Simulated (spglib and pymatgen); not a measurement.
RbMgF$_{3}$: one structure

An unreduced description of a crystal follows.

```yaml
crystal:
  lattice:
    - [-3.98785, 1.65700, -3.77740]
    - [-2.80982, 4.94153, 0.77688]
    - [1.09552, 3.86864, 0.54046]
  atoms:
    - { symbol: F, position: [0.75867, 0.35648, 0.31290] }
    - { symbol: F, position: [0.75867, 0.85648, 0.31290] }
    - { symbol: F, position: [0.25867, 0.85648, 0.31290] }
    - { symbol: Mg, position: [0.75867, 0.35648, 0.81290] }
    - { symbol: Rb, position: [0.25867, 0.35648, 0.31290] }
```

Problem. Determine the space group and list the independent atoms.

Solution. Cubic, point group m-3m, Pearson symbol cP5, cubic perovskite structure; the primitive cell holds 5 atoms. Sites, in one of the equivalent choices of origin:

Space group Pm-3m (No. 221); a = b = c = 4.057 Å, α = β = γ = 90.00°

| atom | site | symmetry | x | y | z |
|---|---|---|---|---|---|
| Rb | 1a | m-3m | 0.0000 | 0.0000 | 0.0000 |
| Mg | 1b | m-3m | 0.5000 | 0.5000 | 0.5000 |
| F | 3c | 4/mm.m | 0.0000 | 0.5000 | 0.5000 |

Coordinates from mp-8402 of the Materials Project (computed, not measured). By spglib and pymatgen, symprec 0.01 Å.
